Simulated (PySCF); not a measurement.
Gas-phase reaction: CCl4 + 2 SiCl3 + 5 SiF2 ⇌ 5 SiCl2F2 + Si2C

Method: PySCF energies plus ideal-gas RRHO corrections (1 bar). S°(298 K) at PBE0/def2-TZVP differs from the NASA 1993 table for Si2C (+23 J/mol/K); whether the harmonic model or the table's entry is off was not settled. † marks an energy on the PBE0/def2-TZVP geometry and frequencies; other levels use their own. 6-31G* has spherical d functions here. Open shells (unrestricted): SiCl3 (multiplicity 2); the rest are closed-shell singlets. B3LYP is the form with VWN-RPA correlation. The harmonic model lacks anharmonicity and excited electronic states, which grow with temperature; levels with a mode under 35 cm⁻¹ are left out. Warning, point group unlike the PBE0 one: Si2C (B3LYP/6-31G*, HF/6-31G*).

| level | ΔE electronic, kJ | ΔH°(298 K), kJ | ΔS°(298 K), J/K | ΔG°(1600 K), kJ |
|---|---|---|---|---|
| B3LYP/6-31G* | -1136 | -1111 | -365 | -561 |
| BLYP/def2-TZVP† | -1026 | -1002 | -354 | -462 |
| HF/6-31G* | -1210 | -1185 | -365 | -635 |
| PBE0/def2-SVP† | -1159 | -1135 | -354 | -596 |
| r2SCAN/def2-TZVP† | -1252 | -1228 | -354 | -688 |
| LDA/def2-TZVP† | -1169 | -1144 | -354 | -605 |
ΔH° is lowest at r2SCAN/def2-TZVP† and highest at BLYP/def2-TZVP†. No reference value is set beside these.
